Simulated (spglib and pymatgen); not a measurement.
**NdFe₃(BO₃)₄: a form to analyse**

This cell was written in a non-standard basis with a shifted origin.

```
NdFe3(BO3)4
1.0
   -9.68885    -5.59386     2.57494
    4.84442    -2.79693    -2.57494
    4.84442     2.79693     2.57494
B Fe Nd O
4 3 1 12
Direct
  0.94756   0.76607   0.86788
  0.50100   0.42639   0.97476
  0.05444   0.42639   0.42132
  0.50100   0.87295   0.42132
  0.45027   0.32221   0.42132
  0.00100   0.32221   0.87058
  0.55174   0.97442   0.97205
  0.00100   0.87295   0.42132
  0.64441   0.01636   0.42132
  0.21104   0.70937   0.60218
  0.35759   0.58613   0.27791
  0.62738   0.70937   0.07688
  0.50100   0.28294   0.83131
  0.91099   0.28294   0.42132
  0.09101   0.05297   0.01133
  0.50100   0.01636   0.56473
  0.97182   0.63373   0.76576
  0.03018   0.27575   0.24046
  0.37462   0.27575   0.00498
  0.79096   0.63373   0.83766
```

Task: Determine the space group and list the independent atoms.

Result: Trigonal, point group 32, Pearson symbol hR20; the primitive cell holds 20 atoms. Sites, in one of the equivalent choices of origin:

Space group R32, hexagonal axes (No. 155); a = b = 9.689 Å, c = 7.725 Å, α = β = 90.00°, γ = 120.00°

| atom | site | symmetry | x | y | z |
|---|---|---|---|---|---|
| Nd | 3a | 32 | 0.0000 | 0.0000 | 0.0000 |
| Fe | 9d | .2 | 0.0000 | 0.4493 | 0.0000 |
| B | 9e | .2 | 0.4466 | 0.4466 | 0.5000 |
| B | 3b | 32 | 0.0000 | 0.0000 | 0.5000 |
| O | 18f | 1 | 0.1888 | 0.2140 | 0.1848 |
| O | 9e | .2 | 0.8566 | 0.8566 | 0.5000 |
| O | 9e | .2 | 0.5900 | 0.5900 | 0.5000 |

The structure is the DFT-relaxed one (GGA, GGA+U or r2SCAN) of Materials Project entry mp-18936. (spglib and pymatgen; tolerance 0.01 Å.)
